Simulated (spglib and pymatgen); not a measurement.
```cif
data_Br12Na6Tb2
_chemical_formula_sum 'Na6 Tb2 Br12'
_space_group_name_H-M_alt 'P21/c'
_space_group_IT_number 14
_space_group_name_Hall '-P 2ybc'
_cell_length_a 7.15273
_cell_length_b 7.69051
_cell_length_c 12.82484
_cell_angle_alpha 90.000
_cell_angle_beta 122.982
_cell_angle_gamma 90.000
loop_
_atom_site_label
_atom_site_type_symbol
_atom_site_symmetry_multiplicity
_atom_site_Wyckoff_symbol
_atom_site_fract_x
_atom_site_fract_y
_atom_site_fract_z
_atom_site_occupancy
Na1 Na 2 d 0.50000 0.00000 0.50000 1
Na2 Na 4 e 0.70284 0.08993 0.23705 1
Tb1 Tb 2 a 0.00000 0.00000 0.00000 1
Br1 Br 4 e 0.24899 0.30910 0.08097 1
Br2 Br 4 e 0.09358 0.93828 0.24079 1
Br3 Br 4 e 0.38749 0.81951 0.06688 1
```

### Question
With the formal charges Na +1, Tb +3, Br -1, give the electrostatic site potentials and the Ewald energy per formula unit.

### Answer
Ewald energy -70.15 eV per Na3TbBr6 (-6768 kJ/mol). Potentials: Na (2d) -9.90 V, Na (4e) -8.53 V, Tb (2a) -20.35 V, Br (4e at 0.249, 0.309, 0.081) 8.60 V, Br (4e at 0.094, 0.938, 0.241) 8.65 V, Br (4e at 0.387, 0.820, 0.067) 8.89 V (zero of potential: the cell average). This is the point-charge term alone, without repulsion, polarisation or covalency.

Coordinates from mp-1210309 of the Materials Project (computed, not measured). Worked out with spglib and pymatgen to 0.01 Å.
